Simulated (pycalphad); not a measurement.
All values are pycalphad results on the COST 507 light-alloy database (1999) (1 atm), not direct measurements. The data set is of 1999 and partly superseded. Phase fractions are per mole of atoms.

Question: Give the equilibrium state of Cu-4.212Cr (wt.%) at 900 K.

Answer: 
```
T = 900.00 K, P = 101325 Pa, N = 1 mol of atoms
G = -39510 J/mol, H = 16035 J/mol, S = 61.72 J/(mol K)  (SER reference)
chemical potentials (J/mol): Cu -39954, Cr -31248
phase             fraction      x(Cu)      x(Cr)
FCC_A1              0.9491     0.9999    0.00011
BCC_A2              0.0509   1.68e-12     1.0000
```

Question: Give the equilibrium state of Cu-4.212Cr (wt.%) at 1500 K.

Answer: liquid, fraction 0.988, with 3.2 Cr wt.%; bcc, fraction 0.012, with >99.99 Cr wt.%.

FCC_A1 is fcc; BCC_A2 is bcc.
